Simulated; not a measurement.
**Several settings converged on SrTe (I4mm, 2 atoms in the cell)**

```xyz
2
Lattice="0.0000 3.3400 3.3400 3.3400 0.0000 3.3400 3.3400 3.3400 0.0000" Properties=species:S:1:pos:R:3 pbc="T T T"
Sr     0.0000     0.0000     0.0500
Te     3.3400     3.3400     3.3400
```

Base method: PBE (plane waves, PAW).

Base settings: basis.ecutwfc = 420 eV; kpoints.mp_grid.grid = 7 7 7; hamiltonian.xc = pbe; hamiltonian.pseudopotentials = {kind: paw} (the program's default PAW files); scf.occupations.method = fermi_dirac; scf.occupations.width = 0.05 eV.

The count of work is k-points × plane waves × bands × iterations; it is no time. 

**The cutoff for other potential files**

Level: DFT, PBE, plane waves, harder PAW files (source: dft).

In this ladder: hamiltonian.pseudopotentials = {kind: paw, source: dft}.

The second cell is the first with its lattice scaled by 0.98.

The mesh stays at the base's, so the ladder's end is converged at best in this setting alone.

The first pressure column holds the program's estimate of the finite-basis (Pulay) stress, which hides part of the cutoff error; the other is without it.

Only quantities that move along the ladder and can be compared are tabulated.

```csv
basis.ecutwfc,free energy less the last step's (meV/atom),energy of the compressed cell less the first (meV/atom),pressure (GPa),pressure without the Pulay estimate (GPa),largest difference of a force vector from the last step's (eV/Å),count of work / last
290 eV,11252.14,91.06,-0.17,-191.82,0.008,0.13
350 eV,3087.55,-0.12,0.23,-70.63,0.006,0.16
450 eV,227.57,26.57,0.57,-8.25,0.000,0.21
545 eV,6.95,23.75,0.61,0.11,0.000,0.27
640 eV,0.46,23.90,0.61,0.61,0.000,0.35
770 eV,0.22,23.89,0.61,0.61,0.000,0.47
960 eV,0.11,23.90,0.61,0.61,0.000,0.64
1280 eV,0.00,23.90,0.61,0.61,0.000,1.0
```

Coarsest basis.ecutwfc that holds the forces within 0.005 eV/Å of the last step, with all finer ones: 450 eV, at 0.21 of the last step's count of work; the step before is off by 0.006 eV/Å.

Coarsest basis.ecutwfc that holds the free energy within 2 meV/atom of the last step, with all finer ones: 640 eV, at 0.35 of the last step's count of work; the step before is off by 6.9 meV/atom.

Coarsest basis.ecutwfc that holds the pressure within 0.5 GPa of the last step, with all finer ones: 350 eV, at 0.16 of the last step's count of work; the step before is off by 0.78 GPa.

The energy difference between the two cells stays within 1 meV/atom of the last step's from 545 eV on, the total only from 640 eV on: much of the error is common to both cells and cancels.

At the lowest cutoff the pressure without the Pulay estimate lies 192 GPa under the last step's, the usual sign of Pulay stress in an incomplete plane-wave basis.

**The relaxed cell against the cutoff**

On SrTe (Fm-3m, 2 atoms in the cell): atoms on their sites.

In this ladder: relax = cell and atoms.

The mesh stays at the base's, so the ladder's end is converged at best in this setting alone.

Only quantities that move along the ladder and can be compared are tabulated.

```tsv
basis.ecutwfc	relaxed volume (Å³/atom)	relaxation steps
210 eV	37.680	52
250 eV	37.857	14
295 eV	37.906	8
355 eV	37.930	3
420 eV	37.932	3
505 eV	37.932	3
630 eV	37.932	3
840 eV	37.932	3
```

Coarsest basis.ecutwfc that holds the relaxed volume within 0.19 Å³/atom of the last step, with all finer ones: 250 eV; the step before is off by 0.25 Å³/atom.

At the lowest cutoff the cell relaxes to a volume 0.7 % smaller than at the highest. The program relaxes on a stress corrected for the finite basis.

On the base run: the starting cell has typed, rounded lattice constants, without a prior relaxation at this level. Its lattice was rescaled by up to half a per cent. One atom was moved a little off its site on purpose.

Keys are those of the program.
